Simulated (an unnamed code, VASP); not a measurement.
## Cross-check of SiC (Moissanite 3C) between VASP and the unnamed code

Aim: how closely do two programs agree when they are given the same cell, functional and k mesh? The cell is taken from a series of VASP runs on this material, whose earlier steps may have relaxed, scaled or displaced it; both programs get it as it stands.

Program: the unnamed code. Level of theory: plane waves, with VASP 6.6.1 beside it; zone-centre phonons at PBE and relaxation of cell and atoms at PBEsol with D3(BJ). Results are calculated unless marked as measured.

## (1) The starting structure

The structure is cubic, space group F-43m (No. 216). The conventional cell has a = 4.379 Å, b = 4.379 Å, c = 4.379 Å, α = 90.00°, β = 90.00°, γ = 90.00°. Nearest to Si lie 4 C at 1.90 Å. Nearest to C lie 4 Si at 1.90 Å. Farther neighbours are not listed.

## (2) VASP: zone-centre phonons, PBE

Second derivatives magnify differences that forces hide, and they need a tight electronic threshold.

Lines of VASP's logs that name or quote its potential files are left out.

INCAR

```
SYSTEM = SiC
PREC = Accurate
ENCUT = 520
EDIFF = 1E-08
NELM = 100
ISMEAR = 0
SIGMA = 0.03
LREAL = .FALSE.
ALGO = Normal
GGA = PE
NBANDS = 10
LORBIT = 11
LWAVE = .FALSE.
LCHARG = .FALSE.
KPAR = 8
IBRION = 8
LEPSILON = .TRUE.
LPEAD = .TRUE.
ISIF = 2
```

POSCAR

```
SiC
1.0
    0.0000000000      2.1897016012      2.1897016012
    2.1897016012      0.0000000000      2.1897016012
    2.1897016012      2.1897016012      0.0000000000
Si C
1 1
Direct
    0.0000000000      0.0000000000      0.0000000000
    0.7500000000      0.7500000000      0.7500000000
```

KPOINTS

```
Automatic mesh
0
Gamma
12 12 12
0 0 0
```

PAW data sets: Si and C (PBE family, release 64).

Command:

```
> mpirun -np 8 vasp_std
```

Numbers of over 12 decimals in the logs are rounded to 6 here.

The log of the run:

```text
[banner, memory and clock lines left out]
running    8 mpi-ranks, on    1 nodes
 distrk:  each k-point on    1 cores,    8 groups
 distr:  one band on    1 cores,    1 groups

 POSCAR found type information on POSCAR SiC
 POSCAR found :  2 types and       2 ions
|                                                                             |
|           W    W    AA    RRRRR   N    N  II  N    N   GGGG   !!!           |
|           W    W   A  A   R    R  NN   N  II  NN   N  G    G  !!!           |
|           W    W  A    A  R    R  N N  N  II  N N  N  G       !!!           |
|           W WW W  AAAAAA  RRRRR   N  N N  II  N  N N  G  GGG   !            |
|           WW  WW  A    A  R   R   N   NN  II  N   NN  G    G                |
|           W    W  A    A  R    R  N    N  II  N    N   GGGG   !!!           |
|                                                                             |
|     For optimal performance we recommend to set                             |
|       NCORE = 2 up to number-of-cores-per-socket                            |
|     NCORE specifies how many cores store one orbital (NPAR=cpu/NCORE).      |
|     This setting can greatly improve the performance of VASP for DFT.       |
|     The default, NCORE=1 might be grossly inefficient on modern             |
|     multi-core architectures or massively parallel machines. Do your        |
|     Unfortunately you need to use the default for GW and RPA                |
|     calculations (for HF NCORE is supported but not extensively tested      |
|     yet).                                                                   |
|                                                                             |

 LDA part: xc-table for (Slater+PW92), standard interpolation
 POSCAR, INCAR and KPOINTS ok, starting setup
 FFT: planning ... GRIDC
 FFT: planning ... GRID_SOFT
 FFT: planning ... GRID
 WAVECAR not read
 entering main loop
       N       E                     dE             d eps       ncg     rms          rms(c)
DAV:   1     0.383758055460E+01    0.38376E+01   -0.39757E+03  1488   0.675E+02
DAV:   2    -0.162245173245E+02   -0.20062E+02   -0.19160E+02  1856   0.109E+02
DAV:   3    -0.168725465509E+02   -0.64803E+00   -0.64684E+00  1706   0.178E+01
DAV:   4    -0.168752405432E+02   -0.26940E-02   -0.26938E-02  1662   0.144E+00
DAV:   5    -0.168752538698E+02   -0.13327E-04   -0.13326E-04  1692   0.933E-02    0.866E+00
DAV:   6    -0.151142485858E+02    0.17610E+01   -0.67315E+00  1500   0.124E+01    0.381E+00
DAV:   7    -0.150682481597E+02    0.46000E-01   -0.35528E-01  1702   0.370E+00    0.176E+00
DAV:   8    -0.150607105748E+02    0.75376E-02   -0.20281E-02  1492   0.102E+00    0.163E-01
DAV:   9    -0.150608492836E+02   -0.13871E-03   -0.14840E-03  1882   0.234E-01    0.112E-01
DAV:  10    -0.150609589144E+02   -0.10963E-03   -0.21630E-04  1600   0.977E-02    0.244E-02
DAV:  11    -0.150609610783E+02   -0.21639E-05   -0.39707E-05  1636   0.349E-02    0.592E-03
DAV:  12    -0.150609614853E+02   -0.40698E-06   -0.16009E-06  1550   0.850E-03    0.994E-04
DAV:  13    -0.150609615270E+02   -0.41653E-07   -0.79517E-08  1600   0.216E-03    0.107E-03
DAV:  14    -0.150609615111E+02    0.15899E-07   -0.60558E-09  1032   0.562E-04    0.347E-04
DAV:  15    -0.150609615125E+02   -0.14915E-08   -0.71505E-10   744   0.203E-04
   1 F= -.15060962E+02 E0= -.15060962E+02  d E =-.410370E-16
 Linear response reoptimize wavefunctions to high precision
DAV:   1    -0.150609615132E+02   -0.63744E-09   -0.48106E-11   828   0.574E-05
DAV:   2    -0.150609615132E+02    0.46612E-11   -0.34702E-12   740   0.168E-05
 Linear response to external field (no local field effect), progress :
  Direction:   1
       N       E                     dE             d eps       ncg     rms          rms(c)
RMM:   1    -0.439610391975E+00   -0.43961E+00   -0.18138E+00   864   0.280E+00
RMM:   2    -0.450671807727E+00   -0.11061E-01   -0.32058E-03   864   0.404E-01
RMM:   3    -0.450692386681E+00   -0.20579E-04   -0.18866E-05   864   0.276E-02
RMM:   4    -0.450692511900E+00   -0.12522E-06   -0.18730E-07   864   0.280E-03
RMM:   5    -0.450692511976E+00   -0.75884E-10   -0.40413E-09   756   0.293E-04
 change of polarisation eV/A/(eV/A) component  1 :     0.901     0.467     0.083
 dielectric tensor                  component  1 :     8.768     4.023     0.712
 Linear response to external field (no local field effect), progress :
  Direction:   2
       N       E                     dE             d eps       ncg     rms          rms(c)
RMM:   1    -0.428613630525E+00   -0.42861E+00   -0.17504E+00   864   0.271E+00
RMM:   2    -0.439067098147E+00   -0.10453E-01   -0.31875E-03   864   0.392E-01
RMM:   3    -0.439087948077E+00   -0.20850E-04   -0.18058E-05   864   0.271E-02
RMM:   4    -0.439088072524E+00   -0.12445E-06   -0.16253E-07   864   0.266E-03
RMM:   5    -0.439088073504E+00   -0.98090E-09   -0.21930E-09   741   0.275E-04
 change of polarisation eV/A/(eV/A) component  2 :     0.467     0.878    -0.075
 dielectric tensor                  component  2 :     4.023     8.568    -0.643
 Linear response to external field (no local field effect), progress :
  Direction:   3
       N       E                     dE             d eps       ncg     rms          rms(c)
RMM:   1    -0.191514009386E+00   -0.19151E+00   -0.65724E-01   859   0.213E+00
[...]
RMM:   2    -0.361784230792E+00   -0.85347E-02   -0.25940E-03  3360   0.362E-01    0.877E-01
RMM:   3    -0.355697165791E+00    0.60871E-02   -0.46979E-03  8392   0.424E-01    0.519E-01
RMM:   4    -0.371537654915E+00   -0.15840E-01   -0.60295E-03 10531   0.494E-01    0.854E-02
RMM:   5    -0.375285676869E+00   -0.37480E-02   -0.15869E-04  8639   0.934E-02    0.133E-02
RMM:   6    -0.375485349929E+00   -0.19967E-03   -0.22547E-06  9897   0.117E-02    0.608E-03
RMM:   7    -0.375619167297E+00   -0.13382E-03   -0.70510E-07  9128   0.686E-03    0.495E-04
RMM:   8    -0.375624146204E+00   -0.49789E-05   -0.63005E-09 10503   0.620E-04    0.192E-04
RMM:   9    -0.375623546900E+00    0.59930E-06   -0.15557E-09  9734   0.334E-04    0.350E-05
RMM:  10    -0.375623851867E+00   -0.30497E-06   -0.21129E-11  7223   0.324E-05    0.764E-06
 change of polarisation eV/A/(eV/A) component  1 :     0.696     0.174     0.102
 dielectric tensor                  component  1 :     6.994     1.503     0.883
 Linear response to external field, progress :
  Direction:   2
       N       E                     dE             d eps       ncg     rms          rms(c)
RMM:   1    -0.353249463529E+00   -0.35325E+00   -0.14072E+00  3353   0.255E+00
RMM:   2    -0.361784224039E+00   -0.85348E-02   -0.25943E-03  3360   0.362E-01    0.877E-01
RMM:   3    -0.355697306785E+00    0.60869E-02   -0.46978E-03  8392   0.424E-01    0.519E-01
RMM:   4    -0.371537923413E+00   -0.15841E-01   -0.60300E-03 10535   0.493E-01    0.854E-02
RMM:   5    -0.375285667685E+00   -0.37477E-02   -0.15868E-04  8641   0.934E-02    0.133E-02
RMM:   6    -0.375485415170E+00   -0.19975E-03   -0.22635E-06  9906   0.117E-02    0.608E-03
RMM:   7    -0.375619198546E+00   -0.13378E-03   -0.70455E-07  9125   0.686E-03    0.493E-04
RMM:   8    -0.375624212266E+00   -0.50137E-05   -0.58405E-09 10495   0.618E-04    0.194E-04
RMM:   9    -0.375623619266E+00    0.59300E-06   -0.13804E-09  9738   0.336E-04    0.380E-05
RMM:  10    -0.375623906764E+00   -0.28750E-06    0.29003E-12  7244   0.316E-05    0.103E-05
RMM:  11    -0.375623986096E+00   -0.79332E-07    0.19674E-10  6944   0.417E-05    0.147E-06
 change of polarisation eV/A/(eV/A) component  2 :     0.125     0.696     0.131
 dielectric tensor                  component  2 :     1.073     6.994     1.126
 Linear response to external field, progress :
  Direction:   3
       N       E                     dE             d eps       ncg     rms          rms(c)
RMM:   1    -0.353249478557E+00   -0.35325E+00   -0.14072E+00  3353   0.255E+00
RMM:   2    -0.361784228217E+00   -0.85347E-02   -0.25941E-03  3360   0.362E-01    0.877E-01
RMM:   3    -0.355697376061E+00    0.60869E-02   -0.46975E-03  8392   0.424E-01    0.519E-01
RMM:   4    -0.371537875742E+00   -0.15840E-01   -0.60294E-03 10531   0.493E-01    0.854E-02
RMM:   5    -0.375285665623E+00   -0.37478E-02   -0.15865E-04  8640   0.934E-02    0.133E-02
RMM:   6    -0.375485413114E+00   -0.19975E-03   -0.22546E-06  9903   0.117E-02    0.608E-03
RMM:   7    -0.375619200574E+00   -0.13379E-03   -0.70262E-07  9128   0.686E-03    0.493E-04
RMM:   8    -0.375624212380E+00   -0.50118E-05   -0.52763E-09 10493   0.618E-04    0.194E-04
RMM:   9    -0.375623619687E+00    0.59269E-06   -0.13282E-09  9742   0.336E-04    0.380E-05
RMM:  10    -0.375623907363E+00   -0.28768E-06   -0.20087E-11  7234   0.316E-05    0.103E-05
RMM:  11    -0.375623986381E+00   -0.79018E-07    0.13765E-10  6943   0.417E-05    0.147E-06
 change of polarisation eV/A/(eV/A) component  3 :     0.105     0.172     0.696
 dielectric tensor                  component  3 :     0.904     1.482     6.994
 Linear response DOF=           2
 Linear response progress:
  Degree of freedom:   1/  2
       N       E                     dE             d eps       ncg     rms          rms(c)
RMM:   1    -0.159045792308E-01   -0.15905E-01   -0.53373E-03 13352   0.858E-01
RMM:   2    -0.139258044492E-01    0.19788E-02   -0.50006E-04  8618   0.192E-01    0.123E-01
RMM:   3    -0.138488916027E-01    0.76913E-04   -0.15147E-04  8777   0.475E-02    0.712E-02
RMM:   4    -0.138943154602E-01   -0.45424E-04   -0.18090E-04  8761   0.524E-02    0.879E-03
RMM:   5    -0.138626109159E-01    0.31705E-04   -0.19239E-05  8978   0.111E-02    0.173E-03
RMM:   6    -0.138566526470E-01    0.59583E-05   -0.29870E-06  9106   0.146E-03    0.706E-04
RMM:   7    -0.138546705777E-01    0.19821E-05   -0.75501E-07  9152   0.413E-04    0.104E-04
RMM:   8    -0.138546497943E-01    0.20783E-07   -0.82093E-09  9296   0.961E-05    0.159E-05
RMM:   9    -0.138546690978E-01   -0.19304E-07    0.15308E-08  9554   0.279E-05    0.927E-06
RMM:  10    -0.138546451821E-01    0.23916E-07    0.12588E-09  9384   0.677E-06    0.610E-07
RMM:  11    -0.138546452126E-01   -0.30577E-10    0.40501E-09  6979   0.123E-06    0.200E-07
 first order change of Fermi-energy   0.35294E-04
 force on displaced ion       1 direction 1 : -18.576   0.000   0.000
 Born effective charge ion    1 direction 1 :   2.689   0.000   0.000
 Linear response progress:
  Degree of freedom:   2/  2
       N       E                     dE             d eps       ncg     rms          rms(c)
RMM:   1    -0.125651061112E+00   -0.12565E+00    0.68142E-02 12331   0.206E+00
RMM:   2    -0.123326872790E+00    0.23242E-02   -0.24267E-03  8570   0.392E-01    0.194E-01
RMM:   3    -0.123529449645E+00   -0.20258E-03   -0.67671E-04  8350   0.163E-01    0.970E-02
RMM:   4    -0.124641160430E+00   -0.11117E-02   -0.53223E-04  8331   0.139E-01    0.198E-02
RMM:   5    -0.124631372370E+00    0.97881E-05   -0.10520E-05  8984   0.237E-02    0.191E-03
RMM:   6    -0.124638400840E+00   -0.70285E-05   -0.21868E-07  9284   0.241E-03    0.103E-03
RMM:   7    -0.124633528386E+00    0.48725E-05   -0.16345E-07  9149   0.892E-04    0.739E-05
RMM:   8    -0.124634394827E+00   -0.86644E-06    0.33720E-10  9541   0.120E-04    0.349E-05
RMM:   9    -0.124634360849E+00    0.33978E-07    0.88397E-09  9480   0.580E-05    0.478E-06
RMM:  10    -0.124634340496E+00    0.20353E-07   -0.32776E-09  9850   0.718E-06    0.327E-06
RMM:  11    -0.124634352236E+00   -0.11740E-07   -0.29669E-09  8329   0.602E-06    0.261E-07
RMM:  12    -0.124634350922E+00    0.13142E-08    0.18535E-10  5979   0.156E-06    0.970E-08
 first order change of Fermi-energy   0.11661E-03
 force on displaced ion       2 direction 1 : -18.579   0.000   0.000
 Born effective charge ion    2 direction 1 :  -2.690   0.000   0.000
 Born effective charges drift removed
 Linear response finished
```

Parts of OUTCAR (step 2):

```text
ion  position               nearest neighbor table
   1  0.000  0.000  0.000-   2 1.90   2 1.90   2 1.90   2 1.90
   2  0.750  0.750  0.750-   1 1.90   1 1.90   1 1.90   1 1.90

  LATTYP: Found a face centered cubic cell.
 ALAT       =     4.3794032024

 Subroutine GETGRP returns: Found 24 space group operations
 (whereof 24 operations were pure point group operations)

The static configuration has the point symmetry T_d .

 Found     72 irreducible k-points:

   k-points           NKPTS =     72   k-points in BZ     NKDIM =     72   number of bands    NBANDS=     10

   dimension x,y,z NGX =    24 NGY =   24 NGZ =   24
   dimension x,y,z NGXF=    48 NGYF=   48 NGZF=   48

   ENCUT  =  520.0 eV  38.22 Ry    6.18 a.u.   5.76  5.76  5.76*2*pi/ulx,y,z

   NELECT =       8.0000    total number of electrons

 k-points in reciprocal lattice and weights: Automatic mesh
   0.00000000  0.00000000  0.00000000       0.001
   0.08333333  0.00000000  0.00000000       0.005
   0.16666667  0.00000000  0.00000000       0.005
   0.25000000  0.00000000  0.00000000       0.005
   0.33333333  0.00000000  0.00000000       0.005
   0.41666667  0.00000000  0.00000000       0.005
   0.50000000  0.00000000  0.00000000       0.002
   0.08333333  0.08333333  0.00000000       0.003
   0.16666667  0.08333333  0.00000000       0.014
[...]
-0.33333333  0.50000000  0.16666667       0.007
  -0.25000000  0.50000000  0.25000000       0.003

 average (electrostatic) potential at core
       1 -80.5754       2 -44.9913

  Total       -0.0003802     -0.0003802     -0.0003802     -0.0000000     -0.0000000     -0.0000000
  in kB       -0.0290120     -0.0290120     -0.0290120     -0.0000000     -0.0000000     -0.0000000
  external PRESSURE =      -0.0290120 kB  Pullay stress =       0.0000000 kB

  energy-cutoff  :      520.00
  volume of cell :       21.00
      direct lattice vectors                 reciprocal lattice vectors
     0.000000000  2.189701601  2.189701601    -0.228341615  0.228341615  0.228341615
     2.189701601  0.000000000  2.189701601     0.228341615 -0.228341615  0.228341615
     2.189701601  2.189701601  0.000000000     0.228341615  0.228341615 -0.228341615

 POSITION                                       TOTAL-FORCE (eV/Angst)
 -----------------------------------------------------------------------------------
      0.00000      0.00000      0.00000        -0.000000     -0.000000     -0.000000
      3.28455      3.28455      3.28455         0.000000      0.000000      0.000000
 -----------------------------------------------------------------------------------
    total drift:                               -0.000000     -0.000000     -0.000000

 MACROSCOPIC STATIC DIELECTRIC TENSOR (including local field effects in DFT)
 ------------------------------------------------------
           6.994414     0.000000     0.000000
          -0.000000     6.994414     0.000000
          -0.000000    -0.000000     6.994414
 ------------------------------------------------------

 PIEZOELECTRIC TENSOR (including local field effects)  for field in x, y, z        (C/m^2)
          XX          YY          ZZ          XY          YZ          ZX
  --------------------------------------------------------------------------------
  x     0.00000     0.00000     0.00000     0.00000     0.98997     0.00000
  y     0.00000     0.00000    -0.00000     0.00000     0.00000     0.98997
  z     0.00000    -0.00000     0.00000     0.98997     0.00000     0.00000

 BORN EFFECTIVE CHARGES (including local field effects) (in |e|, cummulative output)
 ---------------------------------------------------------------------------------
 ion    1
    1     2.69010     0.00000     0.00000
    2     0.00000     2.69010     0.00000
    3    -0.00000     0.00000     2.69010
 ion    2
    1    -2.69010     0.00000     0.00000
    2     0.00000    -2.69010     0.00000
    3     0.00000     0.00000    -2.69010

 Eigenvectors and eigenvalues of the dynamical matrix
 ----------------------------------------------------

   1 f  =   23.231520 THz   145.967942 2PiTHz  774.920080 cm-1    96.077802 meV
             X         Y         Z           dx          dy          dz
      0.000000  0.000000  0.000000     0.000000    0.547290    0.000000
      3.284552  3.284552  3.284552     0.000000   -0.836943    0.000000

   2 f  =   23.231520 THz   145.967942 2PiTHz  774.920080 cm-1    96.077802 meV
             X         Y         Z           dx          dy          dz
      0.000000  0.000000  0.000000    -0.547290    0.000000    0.000000
      3.284552  3.284552  3.284552     0.836943    0.000000    0.000000

   3 f  =   23.231520 THz   145.967942 2PiTHz  774.920080 cm-1    96.077802 meV
             X         Y         Z           dx          dy          dz
      0.000000  0.000000  0.000000     0.000000    0.000000   -0.547290
      3.284552  3.284552  3.284552     0.000000    0.000000    0.836943

   4 f/i=    0.000757 THz     0.004754 2PiTHz    0.025241 cm-1     0.003129 meV
             X         Y         Z           dx          dy          dz
      0.000000  0.000000  0.000000     0.836943    0.000000    0.000000
      3.284552  3.284552  3.284552     0.547290    0.000000    0.000000

   5 f/i=    0.000757 THz     0.004754 2PiTHz    0.025241 cm-1     0.003129 meV
             X         Y         Z           dx          dy          dz
      0.000000  0.000000  0.000000     0.000000   -0.836943    0.000000
      3.284552  3.284552  3.284552     0.000000   -0.547290    0.000000

   6 f/i=    0.000757 THz     0.004754 2PiTHz    0.025241 cm-1     0.003129 meV
             X         Y         Z           dx          dy          dz
      0.000000  0.000000  0.000000     0.000000    0.000000    0.836943
      3.284552  3.284552  3.284552     0.000000    0.000000    0.547290

 MACROSCOPIC STATIC DIELECTRIC TENSOR IONIC CONTRIBUTION
 ------------------------------------------------------
           3.356796     0.000000    -0.000000
           0.000000     3.356796    -0.000000
          -0.000000    -0.000000     3.356796
 ------------------------------------------------------

 ELASTIC MODULI CONTR FROM IONIC RELAXATION (kBar)
 Direction    XX          YY          ZZ          XY          YZ          ZX
 --------------------------------------------------------------------------------
 XX          -0.0000      0.0000      0.0000     -0.0000      0.0000      0.0000
 YY          -0.0000     -0.0000      0.0000      0.0000      0.0000     -0.0000
 ZZ           0.0000      0.0000     -0.0000      0.0000      0.0000      0.0000
 XY          -0.0000      0.0000      0.0000   -211.5114      0.0000      0.0000
 YZ           0.0000     -0.0000      0.0000      0.0000   -211.5114     -0.0000
 ZX           0.0000     -0.0000      0.0000      0.0000     -0.0000   -211.5114
 --------------------------------------------------------------------------------

 PIEZOELECTRIC TENSOR IONIC CONTR  for field in x, y, z        (C/m^2)
          XX          YY          ZZ          XY          YZ          ZX
  --------------------------------------------------------------------------------
  x     0.00000    -0.00000     0.00000     0.00000    -0.79287    -0.00000
  y     0.00000    -0.00000     0.00000     0.00000    -0.00000    -0.79287
  z    -0.00000     0.00000     0.00000    -0.79287     0.00000     0.00000
```

(Part 1 of 2 ends here.)

[Lines on the potential files, build, host, timing and source positions are cut from VASP's logs without a mark.]

[Logs are printed without paths, hosts, clocks, repeated set-up lines and the standing remarks that a program may print on its own settings, such as how far it seeks lower states.]

[Hosts, paths, dates, database ids (printed as entryN), source tags and the programs' standing remarks are cut or masked in the printed files.]
